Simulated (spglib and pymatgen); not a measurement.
Space group Cmcm (No. 63); a = 4.293 Å, b = 9.118 Å, c = 5.251 Å, α = 90.00°, β = 90.00°, γ = 90.00°

```json
[
 {"atom": "Sc", "site": "4c", "symmetry": "m2m", "x": "0.0000", "y": "0.7068", "z": "0.2500"},
 {"atom": "Zn", "site": "4a", "symmetry": "2/m..", "x": "0.0000", "y": "0.0000", "z": "0.0000"},
 {"atom": "Pd", "site": "4c", "symmetry": "m2m", "x": "0.0000", "y": "0.4035", "z": "0.2500"}
]
```

The cell is strained by -2 % along [100]; perpendicular directions and fractional coordinates are kept.

Problem. What space group results, and how do the sites split?

Solution. Orthorhombic, point group mmm (order 8, from 8), Pearson symbol oS12. Geometry alone; nothing is said of energy. Sites in one of the equivalent settings:

Space group Cmcm (No. 63); a = 4.207 Å, b = 9.118 Å, c = 5.251 Å, α = β = γ = 90.00°

| atom | site | symmetry | x | y | z |
|---|---|---|---|---|---|
| Sc | 4c | m2m | 0.0000 | 0.7068 | 0.2500 |
| Zn | 4a | 2/m.. | 0.0000 | 0.0000 | 0.0000 |
| Pd | 4c | m2m | 0.0000 | 0.4035 | 0.2500 |

Structure: Materials Project mp-1071720, relaxed with DFT. Analysis: spglib and pymatgen, 0.01 Å.
